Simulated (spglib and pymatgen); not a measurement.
**LuB4Os: one structure**

This cell was written in a non-standard basis with a shifted origin.

```cif
data_B16Lu4Os4
_chemical_formula_sum 'B16 Lu4 Os4'
_space_group_name_H-M_alt 'P 1'
_space_group_IT_number 1
_cell_length_a 6.87241
_cell_length_b 13.31451
_cell_length_c 3.52824
_cell_angle_alpha 74.634
_cell_angle_beta 120.890
_cell_angle_gamma 121.075
loop_
_space_group_symop_operation_xyz
  'x, y, z'
loop_
_atom_site_label
_atom_site_type_symbol
_atom_site_fract_x
_atom_site_fract_y
_atom_site_fract_z
_atom_site_occupancy
B1 B 0.22623 0.31017 0.54581 1
B2 B 0.05440 0.04399 0.64016 1
B3 B 0.51465 0.02585 0.11855 1
B4 B 0.95137 0.80382 0.77730 1
B5 B 0.28889 0.18888 0.72976 1
B6 B 0.78461 0.52585 0.88851 1
B7 B 0.72561 0.96685 0.38851 1
B8 B 0.45565 0.46685 0.61855 1
B9 B 0.01403 0.68253 0.96125 1
B10 B 0.28114 0.54399 0.36690 1
B11 B 0.33643 0.68888 0.27730 1
B12 B 0.64167 0.81017 0.46125 1
B13 B 0.90383 0.30382 0.22976 1
B14 B 0.95912 0.44871 0.14016 1
B15 B 0.59859 0.18253 0.04581 1
B16 B 0.18586 0.94871 0.86690 1
Lu1 Lu 0.89924 0.14641 0.88258 1
Lu2 Lu 0.34102 0.84629 0.62448 1
Lu3 Lu 0.64114 0.64641 0.12448 1
Lu4 Lu 0.59912 0.34629 0.38258 1
Os1 Os 0.07163 0.59067 0.61071 1
Os2 Os 0.88299 0.90203 0.11071 1
Os3 Os 0.35727 0.09067 0.39635 1
Os4 Os 0.16863 0.40203 0.89635 1
```

Question: Reduce this cell to its standard setting and name the space group.

Answer: Orthorhombic, point group mmm, Pearson symbol oP24; the primitive cell holds 24 atoms. Sites, in one of the equivalent choices of origin:

Space group Pbam (No. 55); a = 5.8976 Å, b = 11.4038 Å, c = 3.5282 Å, α = β = γ = 90.00°

```csv
atom,site,symmetry,x,y,z
Lu,4h,..m,0.3710,0.1501,0.5000
B,4g,..m,0.0238,0.1925,0.0000
B,4g,..m,0.2077,0.3138,0.0000
B,4g,..m,0.1350,0.4705,0.0000
B,4g,..m,0.1134,0.0476,0.0000
Os,4h,..m,0.3572,0.4057,0.5000
```

The structure is the DFT-relaxed one (GGA, GGA+U or r2SCAN) of Materials Project entry mp-973529. By spglib and pymatgen, symprec 0.01 Å.
